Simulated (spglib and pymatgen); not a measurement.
Space group P6₃/mmc (No. 194); a = b = 7.3552 Å, c = 5.8596 Å, α = β = 90.00°, γ = 120.00°

```csv
atom,site,symmetry,x,y,z
Sm,6h,mm2,0.1691,0.3383,0.2500
Ho,2d,-6m2,0.6667,0.3333,0.2500
```

Problem. How many optical modes are there at Γ, of which symmetry, and which show in IR and Raman spectra?

Solution. Point group 6/mmm, 8 atoms in the primitive cell, 24 modes. Γ = A1g + A2g + 2B1g + E1g + 3E2g + 2A2u + B1u + B2u + 3E1u + E2u. Acoustic: A2u + E1u. IR active: A2u + 2E1u. Raman active: A1g + E1g + 3E2g. Silent: A2g + 2B1g + B1u + B2u + E2u. (Labels as in phonopy's character tables, standard setting.)

Coordinates from mp-979899 of the Materials Project (computed, not measured). (spglib and pymatgen; tolerance 0.01 Å.)
